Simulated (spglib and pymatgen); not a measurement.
## Na2Nb4O11 structure problem

An unreduced description of a crystal follows.

```
CELL_PARAMETERS angstrom
     -3.15400    -1.82096   -12.41952
      0.00000    -3.64193    12.41952
      0.00000     3.64193    24.83904
ATOMIC_POSITIONS crystal
  Na 0.71452 0.75145 0.94878
  Na 0.71452 0.08653 0.28386
  Na 0.71452 0.58653 0.78386
  Na 0.71452 0.25145 0.44878
  Nb 0.71452 0.41899 0.61632
  Nb 0.71452 0.91899 0.11632
  Nb 0.98895 0.16899 0.00353
  Nb 0.35174 0.30620 0.86632
  Nb 0.07731 0.80620 0.72910
  Nb 0.07731 0.53177 0.36632
  Nb 0.35174 0.03177 0.50353
  Nb 0.44009 0.66899 0.22910
  O  0.40670 0.19615 0.87135
  O  0.22075 0.66899 0.61943
  O  0.02234 0.64183 0.36129
  O  0.71452 0.32379 0.52112
  O  0.50021 0.66396 0.33916
  O  0.50021 0.67402 0.17917
  O  0.23665 0.35614 0.86129
  O  0.46764 0.92210 0.36632
  O  0.71452 0.51419 0.71152
  O  0.40670 0.14183 0.55347
  O  0.02234 0.69615 0.67917
  O  0.46764 0.41587 0.11943
  O  0.92883 0.17402 0.89348
  O  0.71452 0.82379 0.02112
  O  0.23665 0.98184 0.39348
  O  0.71452 0.01419 0.21152
  O  0.20829 0.16899 0.61320
  O  0.96141 0.42210 0.11320
  O  0.92883 0.16396 0.05347
  O  0.96141 0.91587 0.86632
  O  0.19239 0.48184 0.37135
  O  0.19239 0.85614 0.83916
```

Reduce this cell to its standard setting and name the space group.

Trigonal, point group -3m, Pearson symbol hR34; the primitive cell holds 34 atoms. Sites, in one of the equivalent choices of origin:

Space group R-3c, hexagonal axes (No. 167); a = 6.3080 Å, b = 6.3080 Å, c = 37.2586 Å, α = 90.00°, β = 90.00°, γ = 120.00°

```
atom  site  symmetry       x       y       z
----  ----  --------  ------  ------  ------
Na     12c        3.  0.0000  0.0000  0.1675
Nb     18e        .2  0.3628  0.3628  0.7500
Nb      6b       -3.  0.0000  0.0000  0.0000
O      36f         1  0.2455  0.2766  0.0317
O      18e        .2  0.2469  0.2469  0.2500
O      12c        3.  0.0000  0.0000  0.0952
```

The structure is the DFT-relaxed one (GGA, GGA+U or r2SCAN) of Materials Project entry mp-540706. (spglib and pymatgen; tolerance 0.01 Å.)
